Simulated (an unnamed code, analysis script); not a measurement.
**Constrained moments in EuS**

Aim: the energy that it costs to turn one moment of EuS against the others.

Method: PBE with U = 6 eV on Eu f (ortho-atomic projectors), PAW set soft_1, in the unnamed code.

The database entry behind the starting cell differs from later determinations by our own check (0.1 to 0.3 % short, probably kX units), so it need not match the best structure at ambient conditions.

**1. The starting structure**

It takes space group Fm-3m (No. 225, cubic). Conventional cell: a = 5.957 Å, b = 5.957 Å, c = 5.957 Å, α = 90.00°, β = 90.00°, γ = 90.00°. Nearest to Eu lie 6 S at 2.98 Å. Nearest to S lie 6 Eu at 2.98 Å. Farther neighbours and most contacts between anions are not listed.

The cell of this run holds 4 atoms, 2 of them with a starting moment; values «a cell» refer to the cell of the run in question.

**2. Two spin channels first**

First a free collinear run, to see which state the typed moments lead to.

File input.yaml:

```yaml
crystal:
  lattice:
    - [0.0, 2.9785, 2.9785]
    - [5.957, 0.0, 5.957]
    - [5.957, 2.9785, 2.9785]
  atoms:
    - { symbol: Eu, position: [0.0, 0.0, 0.0], spin: 7.0 }
    - { symbol: Eu, position: [0.0, 0.5, 0.0], spin: -7.0 }
    - { symbol: S, position: [0.5, 0.0, 0.5] }
    - { symbol: S, position: [0.5, 0.5, 0.5] }
magnetization:
  spin_polarized: true
kpoints:
  mp_grid: { grid: [5, 5, 5] }
hamiltonian:
  xc: pbe
  hubbard:
    projectors: ortho-atomic
    sites: [{ species: Eu, l: f, u_eff: 6.0 }]
  pseudopotentials: { kind: paw, paw: { folder: soft_1 } }
scf:
  occupations: { method: fermi_dirac, width: 0.05 }
  max_iter: 120
  convergence: { dr2_threshold: 1.0e-08 }
output:
  write_density: true
  write_potential: true
  elf: true
  volumetric_format: npy
```

Launch:

```
$ dft run input.yaml --threads 4 --pin off --max-ram 8192MiB --backend cpu --events-out ev --progress --plain --runs-dir out
```

Numbers of over 12 decimals in the logs are rounded to 6 here.

The log of the run:

```text
basis.fft_grid_basis auto: the FFT boxes are laid along the combinations [[1, 0, 0], [-1, 1, 0], [0, -1, 1]] of the cell's own vectors, 4.212, 7.296 and 4.212 Å long. The dense box has 30×50×30 points. Along the cell's own vectors, as sized, it would have 30×60×50, 2.00 times as many. basis.fft_grid_basis: typed keeps the cell's own vectors: state it where this run's energies or levels are differenced outside the eng [...]
Engine: dft, aarch64-unknown-linux-gnu
Pseudopotentials: kind: paw
Pseudopotential: Eu, paw, valence charge 17, recommended cutoff 420 eV (normal), soft_1/Eu.paw
Pseudopotential: S, paw, valence charge 6, recommended cutoff 420 eV (normal), soft_1/S.paw
Functional definition: PBE
  parameter kappa = 0.804
  parameter beta = 0.066725
  exchange = pbe_x(kappa = kappa, mu = beta*pi^2/3)
  correlation = pbe_c(beta = beta)
Crystal: 4 atoms, lattice volume = 105.695 Å³
Basis set: ecut = 420 eV, 2071 PW (Γ), FFT grids on a1, −a1+a2, −a2+a3
Bands: 39, of which v1, the nominal top of the filled ones, is band 23 counted from 1 (22 counted from 0)
Symmetry: 16 space group operations
Space group: P4/mmm (ITA 123), of the structure as read, at distance tolerance 4.7e-5 Å
Magnetic group: BNS 123.350 (UNI 1010), of the structure as read, at distance tolerance 4.7e-5 Å
k-points: 18 of 125
Non-local potential: Eu, projectors of the file, l = 0: 3, l = 1: 2, l = 2: 2, l = 3: 3
Non-local potential: S, projectors of the file, l = 0: 2, l = 1: 2, l = 2: 1
PAW form: soft (Blöchl's): semilocal exchange-correlation on the pseudo side does not see the compensation charge
PAW one-centre angular grid: Eu, 590 points (default); XC on 64 Gauss nodes
PAW one-centre angular grid: S, 110 points (default); XC on 64 Gauss nodes
Initial density: superposition of atomic densities (chi_scale 0.1, normalization cell)
Starting magnetic order: antiferromagnet; a translation exchanges its spin sublattices: spin-degenerate at every k-point
Initial wavefunctions: pseudopotential atomic-orbital guess
Functional: x = pbe(κ = 0.804, μ = 0.219515), c = pbe(β = 0.066725)
SCF iter   1: F=—  HF=-19343.848745 eV  |F-HF|=—  |Δ(HF+E_count)|=         —  Δρ=3.22e-2 (↑3.22e-2 ↓3.22e-2)  dr2=4.09e0  dr2_m=3.44e-2  M=-0.000 μB ∫|m|=13.827 μB  β_m=0.30  ethr=3.10e-3  ⟨swp⟩=6.1  Hψ=6796  notcnv=0  defer=8
preconditioner: auto → Resta (q_TF=auto, 2.375 Å⁻¹)  ε∞=3.8  [insulator: Δε(μ)=0.297 eV  Ē_g=14.023 eV  σ=0.050 eV  W_gap=0.72  n_scr=28 (ndim 8)  ℏωp=23.4 eV  f_vac=0.000  D(μ)=0.37/eV (n_scr^D=0)  ε∞_Penn≈3.8]
spin=Collinear: Resta preconditioning applied to the charge; magnetization (m = ρ↑ − ρ↓) channel mixes plain (no charge-response kernel on spin).
SCF iter   2: F=—  HF=-19344.263426 eV  |F-HF|=—  |Δ(HF+E_count)|=   4.15e-1  Δρ=1.95e-2 (↑1.95e-2 ↓1.95e-2)  dr2=1.47e0  dr2_m=4.70e-2  M=0.000 μB ∫|m|=13.878 μB  β_m=0.44  ethr=3.10e-3  ⟨swp⟩=5.3  Hψ=3426  notcnv=0  defer=2
SCF iter   3: F=—  HF=-19345.454991 eV  |F-HF|=—  |Δ(HF+E_count)|=    1.19e0  Δρ=9.79e-3 (↑9.79e-3 ↓9.78e-3)  dr2=4.17e-1  dr2_m=2.20e-3  M=0.000 μB ∫|m|=14.042 μB  β_m=0.62  ethr=3.10e-3  ⟨swp⟩=5.7  Hψ=3353  notcnv=0  defer=3
SCF iter   4: F=—  HF=-19345.964368 eV  |F-HF|=—  |Δ(HF+E_count)|=   5.09e-1  Δρ=2.04e-3 (↑2.04e-3 ↓2.02e-3)  dr2=1.87e-2  dr2_m=1.55e-4  M=-0.000 μB ∫|m|=14.121 μB  β_m=0.64  ethr=9.07e-4  ⟨swp⟩=6.8  Hψ=4051  notcnv=0  defer=6
SCF iter   5: F=—  HF=-19345.967841 eV  |F-HF|=—  |Δ(HF+E_count)|=   3.47e-3  Δρ=1.25e-3 (↑1.22e-3 ↓1.25e-3)  dr2=4.90e-3  dr2_m=1.91e-4  M=0.000 μB ∫|m|=14.111 μB  β_m=0.82  ethr=4.06e-5  ⟨swp⟩=5.1  Hψ=2994  notcnv=0  defer=2
SCF iter   6: F=—  HF=-19345.981903 eV  |F-HF|=—  |Δ(HF+E_count)|=   1.41e-2  Δρ=6.99e-4 (↑6.99e-4 ↓5.79e-4)  dr2=1.39e-3  dr2_m=1.33e-4  M=-0.000 μB ∫|m|=14.099 μB  β_m=0.91  ethr=1.07e-5  ⟨swp⟩=3.1  Hψ=2910  notcnv=0
SCF iter   7: F=—  HF=-19345.982347 eV  |F-HF|=—  |Δ(HF+E_count)|=   4.43e-4  Δρ=2.12e-4 (↑2.12e-4 ↓8.32e-5)  dr2=6.09e-5  dr2_m=9.75e-6  M=0.000 μB ∫|m|=14.100 μB  β_m=0.78  ethr=3.01e-6  ⟨swp⟩=3.3  Hψ=2894  notcnv=0  defer=1
SCF iter   8: F=—  HF=-19345.982330 eV  |F-HF|=—  |Δ(HF+E_count)|=   1.70e-5  Δρ=1.10e-4 (↑3.73e-5 ↓1.10e-4)  dr2=1.27e-5  dr2_m=2.95e-6  M=-0.000 μB ∫|m|=14.100 μB  β_m=0.77  ethr=1.32e-7  ⟨swp⟩=2.2  Hψ=2827  notcnv=0
Initial density: handed on by an earlier stage of this run
iter 1 solved again at ethr=2.97e-8 eV; its pass at ethr=2.17e-6 eV (dr2=1.37e-5 eV) is discarded
SCF iter   1: F=—  HF=-19345.982348 eV  |F-HF|=—  |Δ(HF+E_count)|=         —  Δρ=5.81e-5 (↑5.81e-5 ↓5.60e-5)  dr2=8.80e-6  dr2_m=9.24e-7  M=-0.000 μB ∫|m|=14.100 μB  ethr=2.97e-8  ⟨swp⟩=4.5  Hψ=13022  notcnv=0
iteration 1: the SCF starts in the orbital order of the open f shells that the search before it chose, by its bands or by converging an SCF in each of two, with that order's moments; no other order was found more than 0.2 meV higher (one found slightly lower counts as degenerate)
preconditioner: auto → Resta (q_TF=auto, 2.375 Å⁻¹)  ε∞=4.1  [insulator: Δε(μ)=1.060 eV  Ē_g=13.364 eV  σ=0.050 eV  W_gap=1.00  n_scr=28 (ndim 8)  ℏωp=23.4 eV  f_vac=0.000  D(μ)=0.00/eV (n_scr^D=0)  ε∞_Penn≈4.1]
spin=Collinear: Resta preconditioning applied to the charge; magnetization (m = ρ↑ − ρ↓) channel mixes plain (no charge-response kernel on spin).
SCF iter   2: F=—  HF=-19345.982372 eV  |F-HF|=—  |Δ(HF+E_count)|=   2.33e-5  Δρ=1.30e-4 (↑1.30e-4 ↓8.93e-5)  dr2=3.31e-5  dr2_m=4.30e-6  M=0.000 μB ∫|m|=14.100 μB  β_m=0.30  ethr=1.91e-8  ⟨swp⟩=3.1  Hψ=3249  notcnv=0
SCF iter   3: F=—  HF=-19345.982357 eV  |F-HF|=—  |Δ(HF+E_count)|=   1.44e-5  Δρ=2.85e-5 (↑2.85e-5 ↓1.90e-5)  dr2=2.78e-6  dr2_m=9.50e-8  M=0.000 μB ∫|m|=14.100 μB  β_m=0.33  ethr=1.91e-8  ⟨swp⟩=2.0  Hψ=2232  notcnv=0
SCF iter   4: F=—  HF=-19345.982356 eV  |F-HF|=—  |Δ(HF+E_count)|=   7.14e-7  Δρ=8.26e-6 (↑5.70e-6 ↓8.26e-6)  dr2=3.78e-7  dr2_m=5.18e-9  M=0.000 μB ∫|m|=14.100 μB  β_m=0.61  ethr=6.04e-9  ⟨swp⟩=2.4  Hψ=1874  notcnv=0
SCF iter   5: F=—  HF=-19345.982356 eV  |F-HF|=—  |Δ(HF+E_count)|=   9.92e-8  Δρ=2.74e-6 (↑2.74e-6 ↓2.22e-6)  dr2=1.47e-8  dr2_m=2.52e-9  M=0.000 μB ∫|m|=14.100 μB  β_m=0.81  ethr=8.22e-10  ⟨swp⟩=2.1  Hψ=2124  notcnv=0
SCF iter   6: F=-19345.982356 eV  HF=-19345.982356 eV  |F-HF|=7.20e-10  |Δ(HF+E_count)|=   1.55e-8  Δρ=8.66e-7 (↑8.66e-7 ↓8.19e-7)  dr2=2.89e-9  dr2_m=2.00e-10  M=0.000 μB ∫|m|=14.100 μB  ethr=2.17e-11  ⟨swp⟩=7.4  Hψ=4940  notcnv=0
SCF 1 converged in 6 iterations: F = -19345.982356 eV  dr2 = 2.89e-9
  greatest PAW one-centre occupation: 1.001 electrons in one spin orbital (limit 2), on the Eu atom at site 0 (counted from 0), in its partial waves of l = 0
SCF converged after 14 iterations (8 of them in the search for the orbital order of the open f shells)
Magnetization: 0.0000 μB (23.0000 up, 23.0000 down)
Absolute magnetization: 14.0989 μB (∫|ρ↑−ρ↓|, with the PAW one-centre terms)
Spin contamination: 7.0150 ħ² per cell (⟨S²⟩ above its minimum at these occupations)
Per-site moments (μB) at R_I (Å): [(6.863962, 1.228631), (-6.863960, 1.22863125), (0.022354, 1.22863125), (-0.022353, 1.228631)]
Free energy (F): -19345.982356 eV
Harris-Foulkes:  -19345.982356 eV  (|F-HF|=7.20e-10)
Internal energy: -19345.982355 eV  (E = F + TS)
E sigma→0 (E₀):  -19345.982356 eV
Entropy (-TS):   -0.000001 eV (-0.000 meV/atom)
Fermi energy:    9.297200 eV
--- Per-component energies (eV) ---
  E_band       = -38.044433
  E_kinetic    = 797.140577
  E_local      = -4625.410566  (includes V_loc(G=0)·N_el)
  E_nonlocal   = 1433.519925
  E_hartree    = 1816.727749
  E_xc         = -472.078008
  E_vxc        = -509.051620  (∫ρ·V_xc dr)
  E_hubbard    = 0.321305  (on-site DFT+U / exact-exchange correction)
  E_vhub       = -41.189111  (the Hubbard potential's part of the band-sum identity)
  E_paw        = -14156.913971  (= ΣΔE_a)
  E_vpaw       = -726.510080  (= ΣTr[D̂ρ^β])
  E_aug_tail   = -0.000000  (compensation charges beyond the density's cutoff)
  E_ewald      = -4139.289366
  E_smearing   = -0.000001  (= −TS)
  E_closure    = 0.000000  (closes the sum)
  Σ components = -19345.982356   (vs F -19345.982356, Δ=0.00e0)
--- Band table (eV; the first three rows and the last of 36) ---
  k-point 0 ↑: bands = [... 19 lower, 8.1801, 8.6266, 8.7491, 8.7491, 9.7887, 11.4031, 11.7796, 11.7796, ... 12 higher]
  k-point 1 ↑: bands = [... 19 lower, 8.0864, 8.2123, 8.2908, 8.3675, 10.8985, 11.8915, 12.4345, 12.5034, ... 12 higher]
  k-point 2 ↑: bands = [... 19 lower, 8.0079, 8.0201, 8.0482, 8.0620, 12.7273, 12.9791, 13.7841, 13.8677, ... 12 higher]
  k-point 17 ↓: bands = [... 19 lower, 8.0183, 8.0528, 8.0534, 8.1475, 11.7304, 11.9070, 13.4267, 13.4924, ... 12 higher]
Occupation matrices written to <dir>
```

Wall time 7.1 s (4 threads of Arm Neoverse V2, shared host); peak memory 0.46 GiB; 26 s of CPU time.

Spin moment in the atom's sphere by atom:

| atom | spin moment in the atom's sphere (μB) |
| --- | --- |
| Eu1 | 6.86 |
| Eu2 | -6.86 |
| S3 | 0.02 |
| S4 | -0.02 |

Tables count atoms from 1; parts of the log count from 0.

The run ends antiferromagnetic, with a net moment of 0 μB a cell. Only this order was typed.

Spin density in the ac plane of the conventional cell at fractional y = 0.000, with atoms of Eu and S within 0.2 Å of it.

Ten even steps from '0' (-14 e/Å³) to '9' (14 e/Å³), each cell a mean:
```
86555555555555557
55555555555555555
55555555555555555
55555555555555555
55555555555555555
55555554444555555
55555544334455555
55555443014455555
55555543124455555
55555544444555555
55555554445555555
55555555555555555
55555555555555555
55555555555555555
65555555555555556
96555555555555558
```
Columns run along a (6.0 Å), rows up along c (6.0 Å), edges of the conventional cell, whose origin can differ from the input's. Atoms in or near the plane, at fractional coordinates: Eu at (0.00, 0.00), Eu at (0.50, 0.50), S at (0.50, 0.00), S at (0.00, 0.50).

Valence density in the ac plane of the conventional cell at fractional y = 0.000, with atoms of Eu and S within 0.2 Å of it. It is the smooth field of the valence electrons, not physical close to the nuclei.

Values in e/Å³, 9 rows by 16 columns, each cell a mean:
```
 8  4  1  0  0  0  1  1  1  1  1  0  0  1  2  7
 1  0  0  0  0  0  0  0  0  0  0  0  0  0  0  1
 0  0  0  0  0  0  0  0  0  0  0  0  0  0  0  0
 1  1  1  0  0  0  2  4  5  3  1  0  0  0  1  1
 0  1  1  0  0  1  3 11 14  6  2  0  0  1  1  1
 1  1  0  0  0  0  1  2  3  2  0  0  0  0  1  1
 0  0  0  0  0  0  0  0  0  0  0  0  0  0  0  0
 1  1  0  0  0  0  0  1  1  1  0  0  0  0  1  1
12  5  1  0  0  0  1  1  1  1  1  0  0  1  3  9
```
Columns run along a (6.0 Å), rows up along c (6.0 Å), edges of the conventional cell, whose origin can differ from the input's. Atoms in or near the plane, at fractional coordinates: Eu at (0.00, 0.00), Eu at (0.50, 0.50), S at (0.50, 0.00), S at (0.00, 0.50).

ELF in the ac plane of the conventional cell at fractional y = 0.000, with atoms of Eu and S within 0.2 Å of it. It is the smooth field of the valence electrons, not physical close to the nuclei.

Values, 9 rows by 16 columns, each cell a mean:
```
0.53 0.69 0.57 0.19 0.33 0.76 0.79 0.53 0.45 0.73 0.83 0.56 0.16 0.40 0.67 0.58
0.42 0.33 0.15 0.06 0.19 0.48 0.64 0.69 0.70 0.67 0.57 0.31 0.08 0.10 0.26 0.40
0.53 0.50 0.42 0.24 0.08 0.08 0.17 0.27 0.30 0.23 0.13 0.06 0.13 0.34 0.47 0.52
0.63 0.77 0.81 0.53 0.13 0.31 0.64 0.68 0.63 0.66 0.49 0.16 0.31 0.73 0.83 0.70
0.14 0.57 0.83 0.59 0.18 0.48 0.70 0.41 0.26 0.63 0.65 0.24 0.35 0.78 0.75 0.28
0.76 0.82 0.78 0.47 0.11 0.24 0.53 0.64 0.66 0.61 0.37 0.11 0.28 0.68 0.81 0.78
0.37 0.33 0.26 0.13 0.07 0.12 0.20 0.26 0.27 0.22 0.15 0.09 0.10 0.22 0.31 0.36
0.57 0.47 0.26 0.09 0.23 0.60 0.76 0.79 0.78 0.77 0.69 0.41 0.09 0.15 0.39 0.54
0.36 0.64 0.62 0.23 0.34 0.78 0.78 0.40 0.25 0.61 0.83 0.58 0.17 0.45 0.71 0.50
```
Columns run along a (6.0 Å), rows up along c (6.0 Å), edges of the conventional cell, whose origin can differ from the input's. Atoms in or near the plane, at fractional coordinates: Eu at (0.00, 0.00), Eu at (0.50, 0.50), S at (0.50, 0.00), S at (0.00, 0.50).

[end of part 1 of 2]

[Logs and program files are shortened in this print: banners, set-up blocks, solver, clock and traceback lines can be left out without a mark of their own.]

[Logs are printed without paths, hosts, clocks, repeated set-up lines and the standing remarks that a program may print on its own settings, such as how far it seeks lower states.]

[Hosts, paths, dates, database ids (printed as entryN), source tags and the programs' standing remarks are cut or masked in the printed files.]
